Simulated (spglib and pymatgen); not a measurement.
## K₂NaCl₃: one structure

```cif
data_Cl3K2Na
_chemical_formula_sum 'K2 Na1 Cl3'
_space_group_name_H-M_alt 'P-3m1'
_space_group_IT_number 164
_space_group_name_Hall '-P 3 2"'
_cell_length_a 4.27397
_cell_length_b 4.27397
_cell_length_c 10.57067
_cell_angle_alpha 90.000
_cell_angle_beta 90.000
_cell_angle_gamma 120.000
loop_
_atom_site_label
_atom_site_type_symbol
_atom_site_symmetry_multiplicity
_atom_site_Wyckoff_symbol
_atom_site_fract_x
_atom_site_fract_y
_atom_site_fract_z
_atom_site_occupancy
K1 K 2 d 0.66667 0.33333 0.32098 1
Na1 Na 1 a 0.00000 0.00000 0.00000 1
Cl1 Cl 2 d 0.33333 0.66667 0.14299 1
Cl2 Cl 1 b 0.00000 0.00000 0.50000 1
```

Question: List the strongest reflections for Cu Kα radiation (λ = 1.54184 Å).

Answer: Simulated powder pattern, Cu Kα, λ = 1.54184 Å (kinematic, ideal powder, no thermal factors, no anomalous dispersion; the 30 strongest lines at most, above 1 %, up to 2θ = 90°):

| 2θ (°) | I/Imax (%) | hkl |
|---|---|---|
| 24.04 | 1.1 | (1 0 -1 0) |
| 25.50 | 3.4 | (0 1 -1 1)+(1 0 -1 1) |
| 29.46 | 100 | (0 1 -1 2)+(1 0 -1 2) |
| 35.16 | 5.9 | (1 0 -1 3)+(0 1 -1 3) |
| 42.01 | 30 | (1 0 -1 4)+(0 1 -1 4) |
| 42.29 | 34 | (1 1 -2 0) |
| 42.77 | 2.0 | (0005) |
| 49.66 | 1.0 | (1 0 -1 5)+(0 1 -1 5) |
| 51.90 | 4.0 | (0006) |
| 52.38 | 16 | (2 0 -2 2)+(0 2 -2 2) |
| 56.14 | 1.2 | (0 2 -2 3)+(2 0 -2 3) |
| 61.13 | 8.5 | (0 2 -2 4)+(2 0 -2 4) |
| 61.72 | 3.4 | (1 1 -2 5) |
| 66.92 | 2.3 | (0 1 -1 7)+(1 0 -1 7) |
| 69.10 | 9.2 | (1 1 -2 6) |
| 69.51 | 13 | (1 2 -3 2)+(2 1 -3 2) |
| 72.73 | 1.1 | (2 1 -3 3)+(1 2 -3 3) |
| 76.56 | 2.5 | (0 1 -1 8)+(1 0 -1 8) |
| 77.15 | 8.2 | (2 1 -3 4)+(1 2 -3 4) |
| 77.34 | 4.7 | (3 0 -3 0) |
| 82.43 | 1.3 | (2 0 -2 7)+(0 2 -2 7) |
| 87.04 | 2.0 | (1 0 -1 9)+(0 1 -1 9) |

The structure is the DFT-relaxed one (GGA, GGA+U or r2SCAN) of Materials Project entry mp-1223818. (spglib and pymatgen; tolerance 0.01 Å.)
